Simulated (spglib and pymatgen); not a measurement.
An unreduced description of a crystal follows.

```xyz
2
Lattice="-1.3670 2.3676 2.6414 2.7339 0.0000 0.0000 1.3670 2.3676 0.0000" Properties=species:S:1:pos:R:3 pbc="T T T"
N     -0.6713     2.5425     2.5691
V      0.6957     1.7533     1.2485
```

Problem. Determine the space group and list the independent atoms.

Solution. Hexagonal, point group -6m2, Pearson symbol hP2; the primitive cell holds 2 atoms. Sites, in one of the equivalent choices of origin:

Space group P-6m2 (No. 187); a = b = 2.734 Å, c = 2.641 Å, α = β = 90.00°, γ = 120.00°

```tsv
atom	site	symmetry	x	y	z
V	1e	-6m2	0.6667	0.3333	0.0000
N	1d	-6m2	0.3333	0.6667	0.5000
```

Coordinates from mp-1018027 of the Materials Project (computed, not measured). Worked out with spglib and pymatgen to 0.01 Å.
